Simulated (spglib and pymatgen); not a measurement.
Space group F-43m (No. 216); a = b = c = 7.5961 Å, α = β = γ = 90.00°

| atom | site | symmetry | x | y | z |
|---|---|---|---|---|---|
| Tb | 4c | -43m | 0.2500 | 0.2500 | 0.2500 |
| In | 4a | -43m | 0.0000 | 0.0000 | 0.0000 |
| Pt | 16e | .3m | 0.6254 | 0.6254 | 0.6254 |

Task: List all atoms of the conventional cell.

Result: 24 atoms, in fractional coordinates:

```json
[
 {"atom": "Tb", "x": "0.2500", "y": "0.2500", "z": "0.2500"},
 {"atom": "Tb", "x": "0.2500", "y": "0.7500", "z": "0.7500"},
 {"atom": "Tb", "x": "0.7500", "y": "0.2500", "z": "0.7500"},
 {"atom": "Tb", "x": "0.7500", "y": "0.7500", "z": "0.2500"},
 {"atom": "In", "x": "0.0000", "y": "0.0000", "z": "0.0000"},
 {"atom": "In", "x": "0.0000", "y": "0.5000", "z": "0.5000"},
 {"atom": "In", "x": "0.5000", "y": "0.0000", "z": "0.5000"},
 {"atom": "In", "x": "0.5000", "y": "0.5000", "z": "0.0000"},
 {"atom": "Pt", "x": "0.1254", "y": "0.1254", "z": "0.6254"},
 {"atom": "Pt", "x": "0.1254", "y": "0.3746", "z": "0.8746"},
 {"atom": "Pt", "x": "0.1254", "y": "0.6254", "z": "0.1254"},
 {"atom": "Pt", "x": "0.1254", "y": "0.8746", "z": "0.3746"},
 {"atom": "Pt", "x": "0.3746", "y": "0.1254", "z": "0.8746"},
 {"atom": "Pt", "x": "0.3746", "y": "0.3746", "z": "0.6254"},
 {"atom": "Pt", "x": "0.3746", "y": "0.6254", "z": "0.3746"},
 {"atom": "Pt", "x": "0.3746", "y": "0.8746", "z": "0.1254"},
 {"atom": "Pt", "x": "0.6254", "y": "0.1254", "z": "0.1254"},
 {"atom": "Pt", "x": "0.6254", "y": "0.3746", "z": "0.3746"},
 {"atom": "Pt", "x": "0.6254", "y": "0.6254", "z": "0.6254"},
 {"atom": "Pt", "x": "0.6254", "y": "0.8746", "z": "0.8746"},
 {"atom": "Pt", "x": "0.8746", "y": "0.1254", "z": "0.3746"},
 {"atom": "Pt", "x": "0.8746", "y": "0.3746", "z": "0.1254"},
 {"atom": "Pt", "x": "0.8746", "y": "0.6254", "z": "0.8746"},
 {"atom": "Pt", "x": "0.8746", "y": "0.8746", "z": "0.6254"}
]
```

The structure is the DFT-relaxed one (GGA, GGA+U or r2SCAN) of Materials Project entry mp-1024984. By spglib and pymatgen, symprec 0.01 Å.
